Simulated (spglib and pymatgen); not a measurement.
Given:

```
KFeS2
1.0
    3.53570    -5.50746     0.00000
    3.53570     5.50746     0.00000
   -2.02827     0.00000     4.96083
K Fe S
2 2 4
Cartesian
  3.02863   1.55630   1.24021
  2.01450  -1.55630   3.72062
  2.01450   5.43840   3.72062
  3.02863  -5.43840   1.24021
  0.15984   1.18091   3.01594
  4.88329  -1.18091   1.94489
  3.86915   1.18091   4.42531
  1.17397  -1.18091   0.53552
```

Q: Determine the space group and list the independent atoms.

A: Monoclinic, point group 2/m, Pearson symbol mS16; the primitive cell holds 8 atoms. Sites, in one of the equivalent choices of origin:

Space group C2/c (No. 15); a = 7.0714 Å, b = 11.0149 Å, c = 5.3595 Å, α = 90.00°, β = 112.24°, γ = 90.00°

```json
[
 {"atom": "K", "site": "4e", "symmetry": "2", "x": "0.0000", "y": "0.6413", "z": "0.2500"},
 {"atom": "Fe", "site": "4e", "symmetry": "2", "x": "0.0000", "y": "0.0063", "z": "0.2500"},
 {"atom": "S", "site": "8f", "symmetry": "1", "x": "0.1970", "y": "0.1072", "z": "0.6079"}
]
```

Coordinates from mp-3827 of the Materials Project (computed, not measured). (spglib and pymatgen; tolerance 0.01 Å.)
